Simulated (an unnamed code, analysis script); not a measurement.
# Turning one moment of NaFeO2: two constants from two angles

Does a Heisenberg term describe NaFeO2? Work out the constants by hand from 90° and 180°, and test them at other angles.

Calculated with the unnamed code; PBEsol with U = 4.5 eV on Fe d (ortho-atomic projectors), PAW set soft_1 (files made for PBE).

The database entry behind the starting cell differs from later determinations by our own check (an axis about 1.0 % short against later determinations), so it need not match the best structure at ambient conditions.

### 1. Starting point

The structure is trigonal, space group R-3m (No. 166). Conventional cell: a = 3.019 Å, b = 3.019 Å, c = 15.934 Å, α = 90.00°, β = 90.00°, γ = 120.00°. Nearest to Na lie 6 O at 2.49 Å. Nearest to Fe lie 6 O at 1.95 Å. Nearest to O lie 3 Fe at 1.95 Å and 3 Na at 2.49 Å. Farther neighbours and most contacts between anions are not listed.

The cell of this run holds 8 atoms, 2 of them with a starting moment; values «a cell» refer to the cell of the run in question.

### 2. One of the runs

Contents of input.yaml:

```yaml
crystal:
  lattice:
    - [1.5093688722, 0.8714345246, 5.311356463]
    - [-1.5093688722, 0.8714345246, 5.311356463]
    - [0.0, -3.4857380986, 10.622712926]
  atoms:
    - { symbol: Na, position: [0.0, 0.0, 0.0] }
    - { symbol: Na, position: [0.0, 0.0, 0.5] }
    - { symbol: Fe, position: [0.5, 0.5, 0.25], spin: 3.82, spin_axis: [0.0, 0.0, 1.0] }
    - { symbol: Fe, position: [0.5, 0.5, 0.75], spin: 3.82, spin_axis: [0.0, 0.0, -1.0] }
    - { symbol: O, position: [0.778, 0.778, 0.389] }
    - { symbol: O, position: [0.778, 0.778, 0.889] }
    - { symbol: O, position: [0.222, 0.222, 0.111] }
    - { symbol: O, position: [0.222, 0.222, 0.611] }
kpoints:
  mp_grid: { grid: [7, 7, 4] }
hamiltonian:
  xc: pbesol
  hubbard:
    projectors: ortho-atomic
    sites: [{ species: Fe, l: d, u_eff: 4.5 }]
  pseudopotentials: { kind: paw, paw: { folder: soft_1 }, xc_functional: pbe }
scf:
  occupations: { method: fermi_dirac, width: 0.05 }
  max_iter: 120
  convergence: { dr2_threshold: 1.0e-08 }
basis:
  ecutwfc: 420.0
magnetization:
  noncollinear: true
magnetic_configurations:
  lock: { kind: ray, floor_fraction: 0.25 }
  seed: rotate
  angular_fan:
    site: 3
    rotation_axis: [0, 1, 0]
    angles_deg: [0, 30, 60, 90, 135, 180]
checkpoint:
  read: start
```

Command:

```bash
$ dft run input.yaml --threads 4 --pin off --max-ram 11264MiB --backend cpu --events-out ev --progress --plain --runs-dir out
```

Numbers of over 12 decimals in the logs are rounded to 6 here.

The program printed:

```text
[...]
fan3.60                  converged     -14088.8543664                   +46.730     4.50e-5       2.18e-2      1    0     2
  fan3.90                  converged     -14088.8047021                   +96.393     2.32e-5       2.67e-2      1    0     2
  fan3.180                 converged     -14088.6937078                  +207.387    1.71e-15      3.42e-15      0    0     4
  no lower state was looked for behind 7 of the runs: none is made under a magnetisation constraint held to the close
[key lines of the parts left out:]
SCF converged after 3 iterations
Magnetization: |M| = 0.0000 μB,  M = (-0.0000, +0.0000, -0.0000) μB
Free energy (F): -14088.901095 eV
Fermi energy:    10.592978 eV
```

It took 8.5 min on 4 threads of Arm Neoverse V1, shared host; peak memory 1.6 GiB.

### 3. The energies

The batch turns atom 3 of the input (counted from 0, Fe) about y, from the antiferromagnetic reference. Energies are those of the cell, corrected to the locked directions.

| angle θ (°) | E (meV) | turned moment (μB) |
| --- | --- | --- |
| 0 | 0.00 | 3.816 |
| 30 | 12.26 | 3.820 |
| 60 | 46.73 | 3.829 |
| 90 | 96.39 | 3.843 |
| 135 | ? | 3.867 |
| 180 | 207.39 | 3.879 |

Wanted: E at 135°.

### 4. Two constants

A bilinear term goes as cos θ and a biquadratic one as cos²θ, so E(θ) = A (1 − cos θ) + B sin²θ. At 180° the sine vanishes: A = E(180°)/2 = 207.39/2 = 103.695 meV. At 90°, E = A + B, so B = 96.39 − (103.695) = -7.305 meV.

| θ (°) | from A and B (meV) | computed (meV) |
| --- | --- | --- |
| 30 | 12.07 | 12.26 |
| 60 | 46.37 | 46.73 |

At 135°: 103.695 × 1.7071 + (-7.305) × 0.5000 = 173.4 meV.

### 5. What came out

| Item | Value |
| --- | --- |
| A | 104 meV |
| B | -7.30 meV |
| predicted at 135° | 173 meV |
| computed at 135° | 173 meV |

**Reading.** The two constants predict 173.4 meV, and the batch gave 172.9 meV. |B| is 7.0 % of |A|, so a Heisenberg term alone is not enough. A > 0: the reference is the lower of the two collinear ends. With two magnetic atoms a cell and E = −Σ J e·e over ordered pairs, A = 2 s J_sum with s = -1 for the reference, so the couplings of one atom to all images of the other sum to -51.8 meV. Couplings of the turned atom to its own images don't enter, and spin–orbit coupling is switched off. The reference is the best of 3 collinear starts, and the real order can be another.

[Logs and program files are shortened in this print: banners, set-up blocks, solver, clock and traceback lines can be left out without a mark of their own.]

[Logs are printed without paths, hosts, clocks, repeated set-up lines and the standing remarks that a program may print on its own settings, such as how far it seeks lower states.]

[Hosts, paths, dates, database ids (printed as entryN), source tags and the programs' standing remarks are cut or masked in the printed files.]
